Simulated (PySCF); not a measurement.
PySCF input for C2H9NOSi2, SMILES C1CO[Si@@H]([SiH2]1)N, PBE0/pcSseg-1. Geometry: PBE0-D3(BJ)/def2-SVP. The structure was generated by enumeration; whether it is a known compound was not checked. One conformer was computed; it need not be the lowest.

```python
import numpy as np
from pyscf import gto, scf, dft
from pyscf.prop.nmr import rks as nmr

mol = gto.M(
    atom='''
    N     2.26056628   -0.39145751    0.91192730
    Si    1.09808926    0.03433264   -0.27802238
    O     0.07526886   -1.22904406   -0.74612407
    C    -1.31268027   -1.02530524   -0.87386450
    C    -1.87812679   -0.13367531    0.24101109
    Si   -0.69866736    1.34802797    0.45361560
    H     1.97418436   -0.66429772    1.84492327
    H     3.11809244   -0.85889032    0.63982169
    H     1.88566107    0.49207535   -1.45931939
    H    -1.79806394   -2.01550094   -0.86041323
    H    -1.54435400   -0.57438570   -1.85901774
    H    -1.87874468   -0.69047179    1.19411013
    H    -2.91993301    0.15194240    0.02720920
    H    -0.66154805    1.85405678    1.85972487
    H    -1.04847326    2.47886190   -0.46272219
    ''',
    basis='pcSseg-1',
    charge=0,
    spin=0,
    max_memory=1600,
    verbose=3,
)
mf = dft.RKS(mol, xc='pbe0').density_fit(auxbasis='def2-universal-jkfit')
mf.grids.level = 3
mf.conv_tol = 1e-10
mf.max_cycle = 100
mf.kernel()
n = nmr.NMR(mf)
n.verbose = 2
n.max_cycle_cphf = 60
sigma = n.kernel()
print('atom   isotropic/ppm   span/ppm')
for i, s in enumerate(sigma):
    w = np.linalg.eigvalsh((s + s.T) / 2)
    print(f'{mol.atom_symbol(i):2s}{i + 1:3d} {w.mean():14.3f} {w[2] - w[0]:11.3f}')
```

Program output:

```
converged SCF energy = -790.120047012549
atom   isotropic/ppm   span/ppm
N   1        230.348      46.696
Si  2        363.697      79.846
O   3        237.479     144.907
C   4        119.414      79.028
C   5        170.215      39.428
Si  6        432.245      78.008
H   7         30.528      17.261
H   8         29.801      17.840
H   9         26.340       9.282
H  10         26.838      11.606
H  11         27.870      11.863
H  12         30.350      11.283
H  13         30.136      12.322
H  14         27.809       8.706
H  15         27.743       9.327
```

The calculation finished and met its thresholds.

Cost: very roughly 60 core-seconds.
